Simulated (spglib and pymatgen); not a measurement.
## Be2Cr: one structure

This cell was written in a non-standard basis with a shifted origin.

```yaml
crystal:
  lattice:
    - [-6.35079, 4.87228, -2.22184]
    - [-3.29942, -5.81830, -3.32808]
    - [1.64031, 1.84236, 3.53837]
  atoms:
    - { symbol: Be, position: [0.23565, 0.29959, 0.28530] }
    - { symbol: Be, position: [0.73565, 0.79959, 0.28530] }
    - { symbol: Be, position: [0.48565, 0.71795, 0.29038] }
    - { symbol: Be, position: [0.98565, 0.88123, 0.78530] }
    - { symbol: Be, position: [0.48565, 0.71795, 0.78530] }
    - { symbol: Be, position: [0.48565, 0.21287, 0.28022] }
    - { symbol: Be, position: [0.98565, 0.88123, 0.28022] }
    - { symbol: Be, position: [0.98565, 0.38631, 0.29038] }
    - { symbol: Cr, position: [0.17123, 0.56850, 0.15646] }
    - { symbol: Cr, position: [0.80007, 0.19734, 0.41414] }
    - { symbol: Cr, position: [0.67123, 0.40184, 0.15646] }
    - { symbol: Cr, position: [0.30007, 0.03068, 0.41414] }
```

Question: Reduce this cell to its standard setting and name the space group.

Answer: Hexagonal, point group 6/mmm, Pearson symbol hP12; the primitive cell holds 12 atoms. Sites, in one of the equivalent choices of origin:

Space group P6₃/mmc (No. 194); a = b = 4.313 Å, c = 7.100 Å, α = β = 90.00°, γ = 120.00°

```tsv
atom	site	symmetry	x	y	z
Be	2a	-3m.	0.0000	0.0000	0.0000
Be	6h	mm2	0.3367	0.1684	0.2500
Cr	4f	3m.	0.3333	0.6667	0.0644
```

The structure is the DFT-relaxed one (GGA, GGA+U or r2SCAN) of Materials Project entry mp-30438. By spglib and pymatgen, symprec 0.01 Å.
